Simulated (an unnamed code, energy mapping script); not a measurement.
# Ni2H: exchange couplings from total energies

Wanted: the magnetic order of Ni2H, its couplings and an estimate of its ordering temperature, by PBEsol.

Program: the unnamed code. Level of theory: PBEsol; plane waves, collinear spin, no spin–orbit coupling. Results are calculated unless marked as measured.

Most raw output is cut from this account.

In doubt: warnings of the run leave room for a lower electronic state (step 3), so energies may not be the lowest and differences between runs may mislead.

**1. Starting point**

The structure is trigonal, space group P-3m1 (No. 164). The conventional cell has a = 2.643 Å, b = 2.643 Å, c = 4.308 Å, α = 90.00°, β = 90.00°, γ = 120.00°. Ni has 3 H at 1.83 Å nearest. H has 6 Ni at 1.83 Å nearest. Farther neighbours are not listed.

Structure file:

```cif
data_structure
_symmetry_space_group_name_H-M 'P 1'
_symmetry_Int_Tables_number 1
_cell_length_a 2.6430
_cell_length_b 2.6430
_cell_length_c 4.3080
_cell_angle_alpha 90.000
_cell_angle_beta 90.000
_cell_angle_gamma 120.000
_cell_volume 26.06
loop_
_atom_site_label
_atom_site_type_symbol
_atom_site_fract_x
_atom_site_fract_y
_atom_site_fract_z
_atom_site_occupancy
Ni1 Ni 0.33333 0.66667 0.23300 1
Ni2 Ni 0.66667 0.33333 0.76700 1
H3 H 0.00000 0.00000 0.00000 1
```

No correction acts on the open shell here, which makes this the cheap baseline.

**2. Run 1 (parallel; cell A, 3 atoms)**

The parallel order is the zero of energy for this cell and mesh.

input.yaml

```yaml
crystal:
  lattice:
    - [2.643, 0.0, 0.0]
    - [-1.3215, 2.288905142, 0.0]
    - [0.0, 0.0, 4.308]
  atoms:
    - { symbol: Ni, position: [0.333333333, 0.666666667, 0.233], spin: 1.0 }
    - { symbol: Ni, position: [0.666666667, 0.333333333, 0.767], spin: 1.0 }
    - { symbol: H, position: [0.0, 0.0, 0.0] }
magnetization:
  spin_polarized: true
kpoints:
  mp_grid: { grid: [17, 17, 9] }
hamiltonian:
  xc: pbesol
scf:
  occupations: { method: fermi_dirac, width: 0.1 }
output:
  eigenvalues: true
```

Started as:

```sh
$ dft run input.yaml --threads 4 --pin off --max-ram 8192MiB --backend cpu --events-out ev --progress --plain --runs-dir out
```

It took 6.1 s on 4 threads of Arm Neoverse V2, shared host; peak memory 0.52 GiB.

Spin moment in the sphere by atom:

```tsv
atom	spin moment in the sphere (μB)
Ni1	0.215
Ni2	0.215
H3	-0.004
```

The run ends ferromagnetic.

**3. Run 2 (compensated +−; cell A, 3 atoms)**

Reversing part of the moments probes the couplings between the two sets.

input.yaml, the sections that differ from step 2:

```yaml
crystal:
  lattice:
    - [2.643, 0.0, 0.0]
    - [-1.3215, 2.288905142, 0.0]
    - [0.0, 0.0, 4.308]
  atoms:
    - { symbol: Ni, position: [0.333333333, 0.666666667, 0.233], spin: 1.0 }
    - { symbol: Ni, position: [0.666666667, 0.333333333, 0.767], spin: -1.0 }
    - { symbol: H, position: [0.0, 0.0, 0.0] }
# magnetization, kpoints, hamiltonian, scf, output: as in step 2
```

It took 61 s on 4 threads; peak memory 0.74 GiB; 3.9 min of CPU time.

Spin moment in the sphere by atom:

```tsv
atom	spin moment in the sphere (μB)
Ni1	-0.215
Ni2	-0.215
H3	0.004
```

The run ends ferromagnetic, not as typed: a moment turned or collapsed in the SCF or in the program's search for a lower state.

**4. Run 3 (parallel; cell B, 6 atoms)**

A new cell needs its own zero of energy.

input.yaml, the sections that differ from step 3:

```yaml
crystal:
  lattice:
    - [-2.643, 0.0, 0.0]
    - [0.0, 4.577810284, 0.0]
    - [1.3215, -2.288905142, -4.308]
  atoms:
    - { symbol: Ni, position: [0.8835, 0.216833334, 0.767], spin: 1.0 }
    - { symbol: Ni, position: [0.3835, 0.716833333, 0.767], spin: 1.0 }
    - { symbol: Ni, position: [0.1165, 0.783166666, 0.233], spin: 1.0 }
    - { symbol: Ni, position: [0.6165, 0.283166667, 0.233], spin: 1.0 }
    - { symbol: H, position: [0.0, 0.0, 0.0] }
    - { symbol: H, position: [0.5, 0.5, 0.0] }
kpoints:
  mp_grid: { grid: [15, 10, 15] }
# magnetization, hamiltonian, scf, output: as in step 3
```

It took 59 s on 4 threads; peak memory 2 GiB; 3.8 min of CPU time.

The run ends ferromagnetic. For each magnetic atom its energy differs from the parallel run of the first cell by -0.02 meV, an error that one common reference would have brought in.

**5. Order 4: compensated +−−+, cell B of 6 atoms**

input.yaml, the sections that differ from step 4:

```yaml
crystal:
  lattice:
    - [-2.643, 0.0, 0.0]
    - [0.0, 4.577810284, 0.0]
    - [1.3215, -2.288905142, -4.308]
  atoms:
    - { symbol: Ni, position: [0.8835, 0.216833334, 0.767], spin: 1.0 }
    - { symbol: Ni, position: [0.3835, 0.716833333, 0.767], spin: -1.0 }
    - { symbol: Ni, position: [0.1165, 0.783166666, 0.233], spin: -1.0 }
    - { symbol: Ni, position: [0.6165, 0.283166667, 0.233], spin: 1.0 }
    - { symbol: H, position: [0.0, 0.0, 0.0] }
    - { symbol: H, position: [0.5, 0.5, 0.0] }
# magnetization, kpoints, hamiltonian, scf, output: as in step 4
```

Run time: 1.8 min. Hardware: 4 threads; peak memory 2.7 GiB.

The run ends non-magnetic, not as typed: a moment turned or collapsed in the SCF or in the program's search for a lower state.

**6. Run 5 (compensated +−+−; cell B, 6 atoms)**

input.yaml, the sections that differ from step 5:

```yaml
crystal:
  lattice:
    - [-2.643, 0.0, 0.0]
    - [0.0, 4.577810284, 0.0]
    - [1.3215, -2.288905142, -4.308]
  atoms:
    - { symbol: Ni, position: [0.8835, 0.216833334, 0.767], spin: 1.0 }
    - { symbol: Ni, position: [0.3835, 0.716833333, 0.767], spin: -1.0 }
    - { symbol: Ni, position: [0.1165, 0.783166666, 0.233], spin: 1.0 }
    - { symbol: Ni, position: [0.6165, 0.283166667, 0.233], spin: -1.0 }
    - { symbol: H, position: [0.0, 0.0, 0.0] }
    - { symbol: H, position: [0.5, 0.5, 0.0] }
# magnetization, kpoints, hamiltonian, scf, output: as in step 5
```

Elapsed: 3.7 min, on 4 threads; peak memory 2 GiB; 14 min of CPU time.

The run ends ferromagnetic, not as typed: a moment turned or collapsed in the SCF or in the program's search for a lower state.

**7. Run 6 (uncompensated +++−; cell B, 6 atoms)**

input.yaml: that of step 6 with these lines changed.

```diff
@@ -7,3 +7,3 @@
     - { symbol: Ni, position: [0.8835, 0.216833334, 0.767], spin: 1.0 }
-    - { symbol: Ni, position: [0.3835, 0.716833333, 0.767], spin: -1.0 }
+    - { symbol: Ni, position: [0.3835, 0.716833333, 0.767], spin: 1.0 }
     - { symbol: Ni, position: [0.1165, 0.783166666, 0.233], spin: 1.0 }
```

The job ended after 2.4 min (4 threads; peak memory 2.1 GiB; 8.9 min of CPU time).

The run ends ferromagnetic, not as typed: a moment turned or collapsed in the SCF or in the program's search for a lower state.

**8. Parallel start in cell C (6 atoms)**

This run holds the same structure in another cell (b 4.578 → 4.308 Å, c 5.054 → 4.578 Å, α 116.9 → 90.0°, β 105.2 → 90.0°).

input.yaml, the sections that differ from step 7:

```yaml
crystal:
  lattice:
    - [-2.643, 0.0, 0.0]
    - [0.0, 0.0, -4.308]
    - [0.0, -4.577810284, 0.0]
  atoms:
    - { symbol: Ni, position: [0.500000001, 0.767, 0.166666666], spin: 1.0 }
    - { symbol: Ni, position: [0.0, 0.767, 0.666666666], spin: 1.0 }
    - { symbol: Ni, position: [0.0, 0.233, 0.333333334], spin: 1.0 }
    - { symbol: Ni, position: [0.499999999, 0.233, 0.833333334], spin: 1.0 }
    - { symbol: H, position: [0.5, 0.0, 0.5] }
    - { symbol: H, position: [0.0, 0.0, 0.0] }
kpoints:
  mp_grid: { grid: [14, 9, 9] }
# magnetization, hamiltonian, scf, output: as in step 7
```

Wall time 32 s (4 threads); peak memory 1.3 GiB.

The run ends ferromagnetic. For each magnetic atom its energy differs from the parallel run of the first cell by 0.00 meV, an error that one common reference would have brought in.

**9. Order 8: compensated +−−+, cell C of 6 atoms**

input.yaml, the sections that differ from step 8:

```yaml
crystal:
  lattice:
    - [-2.643, 0.0, 0.0]
    - [0.0, 0.0, -4.308]
    - [0.0, -4.577810284, 0.0]
  atoms:
    - { symbol: Ni, position: [0.500000001, 0.767, 0.166666666], spin: 1.0 }
    - { symbol: Ni, position: [0.0, 0.767, 0.666666666], spin: -1.0 }
    - { symbol: Ni, position: [0.0, 0.233, 0.333333334], spin: -1.0 }
    - { symbol: Ni, position: [0.499999999, 0.233, 0.833333334], spin: 1.0 }
    - { symbol: H, position: [0.5, 0.0, 0.5] }
    - { symbol: H, position: [0.0, 0.0, 0.0] }
# magnetization, kpoints, hamiltonian, scf, output: as in step 8
```

Run time: 3.1 min. Hardware: 4 threads; peak memory 4.7 GiB.

The run ends ferromagnetic, not as typed: a moment turned or collapsed in the SCF or in the program's search for a lower state.

**10. From energies to couplings**

Each energy difference is a sum of couplings weighted by the pairs that the order reverses. A few near shells are fitted to the differences by least squares. Energies are those extrapolated to zero occupation width, not the free energies F.

The orders side by side; each is measured from the parallel order in the same cell and on the same mesh:

```tsv
order	atoms	energy (meV a magnetic atom)	moments (μB)	moments kept as typed
parallel in cell A	3	0.00	0.21	yes
compensated +− in cell A (typed; ended ferromagnetic)	3	0.00	0.21	no
parallel in cell B	6	0.00	0.21	yes
compensated +−−+ in cell B (typed; ended non-magnetic)	6	1.97	0.00	no
compensated +−+− in cell B (typed; ended ferromagnetic)	6	0.00	0.21	no
uncompensated +++− in cell B (typed; ended ferromagnetic)	6	0.00	0.21	no
parallel in cell C	6	0.00	0.22	yes
compensated +−−+ in cell C (typed; ended ferromagnetic)	6	0.00	0.22	no
```

No pair of orders in one cell converged with its signs kept, so no coupling can be fitted.

**11. What came out**

```json
{"couplings": "not obtained"}
```

In words: No pair of a parallel and an opposed order came out as typed: 0 of 8 runs did not finish, and those that did end ferromagnetic and non-magnetic. That shows what these starts end on, not which order is the ground state.

[Logs and program files are shortened in this print: banners, set-up blocks, solver, clock and traceback lines can be left out without a mark of their own.]

[Logs are printed without paths, hosts, clocks, repeated set-up lines and the standing remarks that a program may print on its own settings, such as how far it seeks lower states.]

[Hosts, paths, dates, database ids (printed as entryN), source tags and the programs' standing remarks are cut or masked in the printed files.]

[Where a cell is said to come from a database of computed structures, the database is the Materials Project.]
